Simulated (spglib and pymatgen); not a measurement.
```yaml
crystal:
  lattice:
    - [0.00000, 5.03504, 5.03504]
    - [5.03504, 0.00000, 5.03504]
    - [5.03504, 5.03504, 0.00000]
  atoms:
    - { symbol: Cs, position: [0.75000, 0.75000, 0.75000] }
    - { symbol: Cs, position: [0.25000, 0.25000, 0.25000] }
    - { symbol: Ta, position: [0.00000, 0.00000, 0.00000] }
    - { symbol: Hg, position: [0.50000, 0.50000, 0.50000] }
    - { symbol: F, position: [0.80146, 0.19854, 0.19854] }
    - { symbol: F, position: [0.19854, 0.80146, 0.80146] }
    - { symbol: F, position: [0.19854, 0.80146, 0.19854] }
    - { symbol: F, position: [0.80146, 0.19854, 0.80146] }
    - { symbol: F, position: [0.19854, 0.19854, 0.80146] }
    - { symbol: F, position: [0.80146, 0.80146, 0.19854] }
```

**Question.** Give the reciprocal lattice vectors (with 2π) and the volume of the Brillouin zone.

**Answer.** rows in 1/Å:
```
-0.6239   0.6239   0.6239
 0.6239  -0.6239   0.6239
 0.6239   0.6239  -0.6239
```

Zone volume 0.9716 Å⁻³.

**Question.** Reduce the Γ-centred 6×6×6 Monkhorst–Pack mesh by symmetry and time reversal: how many points are left?

**Answer.** 16 of 216.

**Question.** Which high-symmetry points and path would a band plot use?

**Answer.** This is not unique; one that fits is the path of Hinuma et al. (seekpath, lattice type cF2): Γ–X, X–U, K–Γ, Γ–L, L–W, W–X.

| point | k1 | k2 | k3 |
|---|---|---|---|
| Γ | 0.0000 | 0.0000 | 0.0000 |
| X | 0.5000 | 0.0000 | 0.5000 |
| U | 0.6250 | 0.2500 | 0.6250 |
| K | 0.3750 | 0.3750 | 0.7500 |
| L | 0.5000 | 0.5000 | 0.5000 |
| W | 0.5000 | 0.2500 | 0.7500 |

Structure: Materials Project mp-1112610, relaxed with DFT. (spglib and pymatgen; tolerance 0.01 Å.)
